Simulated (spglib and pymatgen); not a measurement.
# SrCuTeF: one structure

SrCuTeF: tetragonal, a = 4.2764 Å, b = 4.2764 Å, c = 9.2216 Å, α = 90.00°, β = 90.00°, γ = 90.00°.

Problem. Give the spacings of the planes (3 -1 -1) and (3 -1 1) and the angle between them.

Solution. d(3 -1 -1) = 1.338 Å, d(3 -1 1) = 1.338 Å, angle between normals 16.7°; both lie in the zone [-1 -3 0].

Problem. Give the spacings of the planes (-1 1 0) and (-2 3 3) and the angle between them.

Solution. d(-1 1 0) = 3.024 Å, d(-2 3 3) = 1.107 Å, angle between normals 23.8°; both lie in the zone [3 3 -1].

Problem. Give the spacings of the planes (-2 3 1) and (201) and the angle between them.

Solution. d(-2 3 1) = 1.176 Å, d(201) = 2.083 Å, angle between normals 120.5°; both lie in the zone [3 4 -6].

The structure is the DFT-relaxed one (GGA, GGA+U or r2SCAN) of Materials Project entry mp-1091416. Analysis: spglib and pymatgen, 0.01 Å.
